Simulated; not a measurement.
Related cells compared by their band gap.

Cell A: ZnO (wurtzite, P6₃mc), 96 atoms in the cell, the relaxed perfect crystal repeated, atoms not moved again, k-point mesh 2×3×2 on the run's own vectors.

Cell B: a supercell of 96 sites of ZnO (wurtzite, P6₃mc) with two times Mg on a Zn site (4 O at 1.98–2.00 Å); Mg on a Zn site (4 O at 1.99 Å); Mg on a Zn site (4 O at 1.98–1.99 Å) and more; the closest two of these centres are 3.3 Å apart, the farthest 6.2 Å; spin state with PBE: run without spin, k-point mesh 2×3×2.
```xyz
96
Lattice="13.1176 0.0000 0.0000 -4.9191 8.5201 0.0000 0.0000 0.0000 10.5865" Properties=species:S:1:pos:R:3 pbc="T T T"
Zn     1.6416     0.9499     2.6449
Zn     0.0002     1.8937    -0.0015
O      1.6411     0.9443     4.6533
O      0.0002     1.8946     2.0062
Zn     1.6436     0.9465     7.9396
Zn     0.0039     1.8963     5.2923
O      1.6446     0.9488     9.9480
O      0.0032     1.8939     7.2999
Zn     0.0013     3.7881     2.6466
Zn    -1.6471     4.7319    -0.0038
O      0.0012     3.7910     4.6549
O     -1.6402     4.7331     2.0062
Zn     0.0008     3.7875     7.9388
Zn    -1.6489     4.7330     5.2885
O     -0.0001     3.7890     9.9468
O     -1.6379     4.7370     7.2986
Zn    -1.6404     6.6252     2.6569
Zn    -3.2792     7.5708    -0.0041
O     -1.6344     6.6292     4.6616
O     -3.2765     7.5756     2.0057
Zn    -1.6393     6.6293     7.9498
Zn    -3.2833     7.5654     5.2897
O     -1.6347     6.6284     9.9547
O     -3.2796     7.5722     7.2992
Zn     4.9194     0.9395     2.6661
Zn     3.2901     1.8981    -0.0009
O      4.9309     0.9351     4.6739
O      3.2850     1.8951     2.0098
Zn     4.9307     0.9576     7.9529
Zn     3.2868     1.8877     5.2856
O      4.9253     0.9327     9.9613
O      3.2847     1.8923     7.2997
Zn     3.2798     3.7945     2.6416
Zn     1.6383     4.7451    -0.0059
O      3.2846     3.7864     4.6536
O      1.6392     4.7393     2.0076
Zn     3.2796     3.7858     7.9383
Zn     1.6481     4.7369     5.2919
O      3.2794     3.7909     9.9469
O      1.6410     4.7361     7.3023
Zn     1.6441     6.6314     2.6658
Mg    -0.0075     7.5660     0.0042
O      1.6289     6.6360     4.6703
O      0.0000     7.5713     2.0041
Zn     1.6388     6.6239     7.9611
Mg    -0.0097     7.5706     5.3012
O      1.6386     6.6452     9.9690
O      0.0019     7.5769     7.3006
Zn     8.1974     0.9337     2.6736
Zn     6.5684     1.8788     0.0207
O      8.1814     0.9503     4.6853
O      6.5612     1.9027     2.0352
Mg     8.1961     0.9594     7.9452
Mg     6.5445     1.9113     5.2946
O      8.1948     0.9272     9.9382
O      6.5703     1.8901     7.2885
Mg     6.5584     3.7993     2.6367
Zn     4.9200     4.7397     0.0019
O      6.5559     3.7784     4.6303
O      4.9251     4.7353     2.0105
Zn     6.5551     3.7724     7.9535
Zn     4.9329     4.7328     5.2915
O      6.5615     3.7781     9.9658
O      4.9242     4.7292     7.3013
Zn     4.9073     6.6299     2.6496
Mg     3.2849     7.5690     0.0022
O      4.9164     6.6289     4.6585
O      3.2762     7.5757     1.9970
Zn     4.9207     6.6203     7.9431
Zn     3.2797     7.5650     5.3134
O      4.9134     6.6307     9.9523
O      3.2788     7.5867     7.3279
Zn    11.4774     0.9472     2.6442
Zn     9.8216     1.8862     0.0027
O     11.4802     0.9491     4.6525
O      9.8306     1.8898     2.0125
Zn    11.4783     0.9539     7.9384
Zn     9.8416     1.8889     5.2971
O     11.4744     0.9471     9.9488
O      9.8303     1.8894     7.3064
Zn     9.8363     3.7902     2.6435
Zn     8.2075     4.7365     0.0033
O      9.8305     3.7841     4.6537
O      8.1927     4.7322     2.0089
Zn     9.8442     3.7852     7.9325
Zn     8.1815     4.7301     5.2916
O      9.8367     3.7799     9.9437
O      8.1934     4.7275     7.3015
Zn     8.2033     6.6271     2.6406
Zn     6.5600     7.5686    -0.0039
O      8.1938     6.6246     4.6510
O      6.5560     7.5719     2.0071
Zn     8.1974     6.6236     7.9361
Zn     6.5586     7.5769     5.2938
O      8.1997     6.6260     9.9439
O      6.5579     7.5752     7.3010
```

Computed with an electronic-structure code (plane waves, PAW), the program's default PAW set, cutoff 420 eV, 500 eV for r2SCAN. The structures are at rest with PBE, within the held lattices; other levels are single points on them. Neutral cells; Fermi-Dirac smearing of at most 0.05 eV in the solids, energies taken to zero width. The lattices are those relaxed with PBE, so at other levels the solids can be strained, which adds to the spread. Larger cells are relaxed from a start prepared with the learned potential CHGNet, on a coarser mesh till forces fall under 0.03 eV/Å, which some starts already meet. No structure search was made; lower ones may exist. No correction for cell size. A dispersion term ran beside these levels; it doesn't touch the electrons. Gaps are highest filled to lowest empty Kohn-Sham level on the run's k-point mesh, states of defects and surfaces included; edges off the mesh make the true gap smaller, and under 0.08 eV counts as none; a gap is called direct where the least direct separation is within 0.02 eV of it.

Give the band gap (eV) at the level r2SCAN, cell by cell.


```json
[
 {"cell": "A", "r2SCAN": "1.17"},
 {"cell": "B", "r2SCAN": "1.44"}
]
```

With r2SCAN the value of B exceeds that of A by 0.27 eV.

And at the other levels?


| cell | PBE |
|---|---|
| A | 0.74 |
| B | 1.01 |

With PBE the value of B exceeds that of A by 0.27 eV.

The program is a first-principles code.
